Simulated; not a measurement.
Molecule: C4H6 (charge 0, singlet). 
Coordinates optimised at B3LYP-D3(BJ)/def2-TZVP:
```
C
C 1 1.2884
H 2 1.0751 1 150.11
C 1 1.4717 2 151.84 3 0.00
H 4 1.0907 1 111.60 2 0.00
H 4 1.0934 5 108.73 1 122.03
H 4 1.0934 5 108.73 6 115.95
C 1 1.5050 2 64.70 3 -180.00
H 8 1.0905 1 119.68 2 -105.81
H 8 1.0905 9 113.43 1 150.22
```

Parts of the frozen-core correlation energy in cc-pVTZ (hartree). Frozen orbitals: 4; correlated occupied orbitals by spin: 11 and 11; virtual: 189 and 189. No spin-orbit coupling. Non-relativistic.

```
term                            value
-------------------------  ----------
reference (HF)             -154.92299
MP2 opposite-spin            -0.50743
MP2 same-spin                -0.15280
CCSD correlation             -0.69121
(T)                          -0.03160
T1 diagnostic                   0.010
largest doubles amplitude       0.076
```
